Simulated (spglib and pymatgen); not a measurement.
Space group Pnma (No. 62); a = 8.254 Å, b = 6.250 Å, c = 10.943 Å, α = β = γ = 90.00°

```
atom  site  symmetry       x       y       z
----  ----  --------  ------  ------  ------
Cs      4c       .m.  0.1747  0.2500  0.0908
Cs      4c       .m.  0.0109  0.7500  0.3013
S       4c       .m.  0.2418  0.2500  0.4165
O       4c       .m.  0.0628  0.2500  0.4128
O       4c       .m.  0.2003  0.7500  0.0451
O       8d         1  0.3047  0.0564  0.3540
```

Primitive lattice vectors (Å):
```
 8.2540   0.0000   0.0000
 0.0000   6.2504   0.0000
 0.0000   0.0000  10.9433
```

Task: Give the reciprocal lattice vectors (with 2π) and the volume of the Brillouin zone.

Result: rows in 1/Å:
```
0.7612  0.0000  0.0000
0.0000  1.0052  0.0000
0.0000  0.0000  0.5742
```

Zone volume 0.4394 Å⁻³.

Task: How many irreducible k-points remain of a Γ-centred 4×6×3 mesh, with time reversal?

Result: 24 of 72.

The structure is the DFT-relaxed one (GGA, GGA+U or r2SCAN) of Materials Project entry mp-505782. (spglib and pymatgen; tolerance 0.01 Å.)
